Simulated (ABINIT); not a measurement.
# Input and output of a self-consistent single point for SnO (P4/nmm, 4 atoms in the cell) (ABINIT)

Level of theory: PBE, norm-conserving pseudopotentials (PseudoDojo nc-sr-05 PBE standard) (plane waves; ABINIT).

Input as run:

```
# SnO, PseudoDojo nc-sr-05 PBE standard
pp_dirpath "./"
pseudos "Sn.upf, O.upf"
acell 7.2068485215 7.2068485215 9.2349214957
rprim
         1.0000000000    0.0000000000    0.0000000000
         0.0000000000    1.0000000000    0.0000000000
         0.0000000000    0.0000000000    1.0000000000
natom 4
ntypat 2
znucl 50 8
typat 1 1 2 2
xcart
         0.0000000000    3.6034242607    2.1736234724
         3.6034242607    0.0000000000    7.0612980233
         3.6034242607    3.6034242607    0.0000000000
         0.0000000000    0.0000000000    0.0000000000
ecut 1143 eV
ixc 11
occopt 3
tsmear 0.00036749
nband 27
kptopt 1
ngkpt 5 5 4
nshiftk 1
shiftk 0 0 0
nstep 50
tolvrs 1.0e-11
prtwf 0
prtden 0
```

Log, with long lists cut:

```
 Symmetries : space group P4/n m m (#129); Bravais tP (primitive tetrag.)

 -outvars: echo values of preprocessed input variables --------
            acell      7.2068485215E+00  7.2068485215E+00  9.2349214957E+00 Bohr
             ecut      4.20044789E+01 Hartree
              ixc          11
         kptrlatt        5    0    0      0    5    0      0    0    4
          kptrlen      3.60342426E+01
            natom           4
            nband          27
            ngfft          45      45      54
             nkpt          18
            nstep          50
             nsym          16
           ntypat           2
           occopt           3
          spgroup         129
           tolvrs      1.00000000E-11
           tsmear      3.67490000E-04 Hartree
            typat      1  1  2  2
             xred     -3.4689473516E-12  5.0000000000E-01  2.3537000000E-01
                       5.0000000000E-01 -3.4689473516E-12  7.6463000000E-01
                       5.0000000000E-01  5.0000000000E-01  0.0000000000E+00
                      -3.4689473516E-12 -3.4689473516E-12  0.0000000000E+00
            znucl       50.00000    8.00000

== DATASET  1 ==================================================================

 Exchange-correlation functional for the present dataset will be:
  GGA: Perdew-Burke-Ernzerhof functional - ixc=11
 Citation for XC functional:
  J.P.Perdew, K.Burke, M.Ernzerhof, PRL 77, 3865 (1996)

 Real(R)+Recip(G) space primitive vectors, cartesian coordinates (Bohr,Bohr^-1):
 R(1)=  7.2068485  0.0000000  0.0000000  G(1)=  0.1387569  0.0000000  0.0000000
 R(2)=  0.0000000  7.2068485  0.0000000  G(2)=  0.0000000  0.1387569  0.0000000
 R(3)=  0.0000000  0.0000000  9.2349215  G(3)=  0.0000000  0.0000000  0.1082846
 Unit cell volume ucvol=  4.7964950E+02 bohr^3
 Angles (23,13,12)=  9.00000000E+01  9.00000000E+01  9.00000000E+01 degrees

 getcut: wavevector=  0.0000  0.0000  0.0000  ngfft=  45  45  54
         ecut(hartree)=     42.004   => boxcut(ratio)=   2.00423

12 -101130 3 -1 1640                          pspcod,pspxc,lmax,lloc,mmax
     nproj     2     2     2     2

12 -101130 2 -1 936                           pspcod,pspxc,lmax,lloc,mmax
     nproj     2     2     1     0

   4.91082430E+03                                ecore*ucvol(ha*bohr**3)

_setup2: Arith. and geom. avg. npw (full set) are    6235.750    6235.734

--- !BeginCycle
solver: {iscf: 7, nstep: 50, nline: 4, wfoptalg: 0, }
tolerances: {tolvrs: 1.00E-11, }
...

     iter   Etot(hartree)      deltaE(h)  residm     vres2
 ETOT  1  -190.05857285975    -1.901E+02 2.515E-01 1.778E+03
 ETOT  2  -190.06843810863    -9.865E-03 1.488E-02 3.355E+03
 ETOT  3  -190.76116822385    -6.927E-01 1.955E-02 1.045E+02
 ETOT  4  -190.76913829636    -7.970E-03 3.277E-03 5.055E+01
 ETOT  5  -190.77203059348    -2.892E-03 4.150E-04 9.607E+00
 ETOT  6  -190.77370964027    -1.679E-03 2.601E-04 1.447E-01
   [... 2 lines left out ...]
 ETOT  9  -190.77373843050    -1.492E-06 3.691E-04 1.370E-04
 ETOT 10  -190.77373845954    -2.904E-08 3.154E-04 3.044E-06
 ETOT 11  -190.77373846061    -1.064E-09 4.836E-04 5.313E-08
 ETOT 12  -190.77373846062    -1.589E-11 3.210E-04 7.555E-10
 ETOT 13  -190.77373846063    -4.519E-12 4.329E-04 7.487E-12

 At SCF step   13       vres2   =  7.49E-12 < tolvrs=  1.00E-11 =>converged.

 Cartesian components of stress tensor (hartree/bohr^3)
  sigma(1 1)= -1.32804070E-04  sigma(3 2)=  0.00000000E+00
  sigma(2 2)= -1.32804070E-04  sigma(3 1)=  0.00000000E+00
  sigma(3 3)= -9.79692865E-05  sigma(2 1)=  0.00000000E+00

 ----iterations are completed or convergence reached----

 reduced coordinates (array xred) for    4 atoms
      -0.000000000003      0.499999999997      0.235369999995
       0.499999999997     -0.000000000003      0.764630000005
       0.499999999997      0.499999999997      0.000000000000
      -0.000000000003     -0.000000000003      0.000000000000
 cartesian forces (eV/Angstrom) at end:
    1      0.00000000000000     0.00000000000000     0.35795900332546
    2      0.00000000000000     0.00000000000000    -0.35795900332546
    3     -0.00000000000000     0.00000000000000    -0.00000000000000
    4      0.00000000000000    -0.00000000000000     0.00000000000000
 frms,max,avg= 1.4613615E-01 3.5795900E-01   0.000E+00  0.000E+00  0.000E+00 e/A
 length scales=  7.206848521500  7.206848521500  9.234921495700 bohr
              =  3.813699983338  3.813699983338  4.886909978642 angstroms
 Fermi (or HOMO) energy (hartree) =   0.12188   Average Vxc (hartree)=  -0.38083
 Eigenvalues (hartree) for nkpt=  18  k points:
 kpt#   1, nband= 27, wtk=  0.01000, kpt=  0.0000  0.0000  0.0000 (reduced coord)
  -0.69628   -0.68111   -0.68111   -0.68058   -0.67944   -0.67921   -0.67760   -0.67725
  -0.67658   -0.67658   -0.62850   -0.53163   -0.16898   -0.13106   -0.11673   -0.11673
  -0.01526   -0.00420   -0.00420    0.11179    0.18836    0.27028    0.28493    0.28493
   0.32032    0.32032    0.36027
      occupation numbers for kpt#   1
   2.00000    2.00000    2.00000    2.00000    2.00000    2.00000    2.00000    2.00000
   2.00000    2.00000    2.00000    2.00000    2.00000    2.00000    2.00000    2.00000
   2.00000    2.00000    2.00000    2.00000    0.00000    0.00000    0.00000    0.00000
   0.00000    0.00000    0.00000
 prteigrs : prtvol=0 or 1, do not print more k-points.

--- !EnergyTerms
comment             : Components of total free energy in Hartree
kinetic             :  1.16495975160133E+02
hartree             :  4.89969419088146E+01
xc                  : -5.25814068838109E+01
Ewald energy        : -1.17059165412605E+02
psp_core            :  1.02383601049123E+01
local_psp           : -1.12974002269661E+02
non_local_psp       : -8.38904410684127E+01
internal            : -1.90773738460629E+02
'-kT*entropy'       :  1.77415679325042E-16
total_energy        : -1.90773738460629E+02
total_energy_eV     : -5.19121742765942E+03
band_energy         : -1.69418942061909E+01
...

-Cartesian components of stress tensor (GPa)         [Pressure=  3.5656E+00 GPa]
- sigma(1 1)= -3.90722998E+00  sigma(3 2)=  0.00000000E+00
- sigma(2 2)= -3.90722998E+00  sigma(3 1)=  0.00000000E+00
- sigma(3 3)= -2.88235544E+00  sigma(2 1)=  0.00000000E+00

 Calculation completed.
```

The run converged in 13 iterations.

The starting cell comes from a database of computed structures (which also holds hypothetical and non-ambient phases and stackings), without a prior relaxation at this level. With a pressure of about 4 GPa the cell is away from its equilibrium volume at this level.

Cost on one core of a shared machine: roughly 90 s.
